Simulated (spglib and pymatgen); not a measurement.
```
CELL_PARAMETERS angstrom
      8.89894    -1.64616     0.00000
      8.89894     1.64616     0.00000
     -2.11633     0.00000     8.27975
ATOMIC_POSITIONS crystal
  Rb 0.50000 0.50000 0.00000
  V  0.00000 0.00000 0.50000
  V  0.71090 0.71090 0.85580
  V  0.28910 0.28910 0.14420
  V  0.64900 0.64900 0.49790
  V  0.35100 0.35100 0.50210
  S  0.83750 0.83750 0.99960
  S  0.16250 0.16250 0.00040
  S  0.76080 0.76080 0.34010
  S  0.23920 0.23920 0.65990
  S  0.91330 0.91330 0.67760
  S  0.08670 0.08670 0.32240
  S  0.57400 0.57400 0.67690
  S  0.42600 0.42600 0.32310
```

**Question.** Give the reciprocal lattice vectors (with 2π) and the volume of the Brillouin zone.

**Answer.** rows in 1/Å:
```
 0.3530  -1.9084   0.0902
 0.3530   1.9084   0.0902
 0.0000   0.0000   0.7589
```

Zone volume 1.023 Å⁻³.

**Question.** Reduce the Γ-centred 13×13×6 Monkhorst–Pack mesh by symmetry and time reversal: how many points are left?

**Answer.** 280 of 1014.

Structure: Materials Project mp-1104630, relaxed with DFT. By spglib and pymatgen, symprec 0.01 Å.
